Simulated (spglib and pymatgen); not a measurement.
This cell was written in a non-standard basis with a shifted origin.

```cif
data_AlB8Ta3
_chemical_formula_sum 'Al1 B8 Ta3'
_space_group_name_H-M_alt 'P 1'
_space_group_IT_number 1
_cell_length_a 3.04823
_cell_length_b 13.79289
_cell_length_c 14.45085
_cell_angle_alpha 12.102
_cell_angle_beta 71.554
_cell_angle_gamma 77.232
loop_
_space_group_symop_operation_xyz
  'x, y, z'
loop_
_atom_site_label
_atom_site_type_symbol
_atom_site_fract_x
_atom_site_fract_y
_atom_site_fract_z
_atom_site_occupancy
Al1 Al 0.28558 0.71891 0.41481 1
B1 B 0.57643 0.42806 0.08148 1
B2 B 0.24309 0.76140 0.74815 1
B3 B 0.49835 0.50614 0.74815 1
B4 B 0.73947 0.26502 0.74815 1
B5 B 0.32807 0.67642 0.08148 1
B6 B 0.83169 0.17280 0.08148 1
B7 B 0.07281 0.93168 0.08148 1
B8 B 0.99473 0.00976 0.74815 1
Ta1 Ta 0.78558 0.21891 0.41481 1
Ta2 Ta 0.54028 0.46421 0.41481 1
Ta3 Ta 0.03088 0.97361 0.41481 1
```

**Question.** Reduce this cell to its standard setting and name the space group.

**Answer.** Hexagonal, point group 6/mmm, Pearson symbol hP12; the primitive cell holds 12 atoms. Sites, in one of the equivalent choices of origin:

Space group P6/mmm (No. 191); a = b = 3.0482 Å, c = 13.4518 Å, α = β = 90.00°, γ = 120.00°

| atom | site | symmetry | x | y | z |
|---|---|---|---|---|---|
| Ta | 2e | 6mm | 0.0000 | 0.0000 | 0.2547 |
| Ta | 1b | 6/mmm | 0.0000 | 0.0000 | 0.5000 |
| Al | 1a | 6/mmm | 0.0000 | 0.0000 | 0.0000 |
| B | 4h | 3m. | 0.3333 | 0.6667 | 0.1206 |
| B | 4h | 3m. | 0.3333 | 0.6667 | 0.3758 |

The structure is the DFT-relaxed one (GGA, GGA+U or r2SCAN) of Materials Project entry mp-1217997. Worked out with spglib and pymatgen to 0.01 Å.
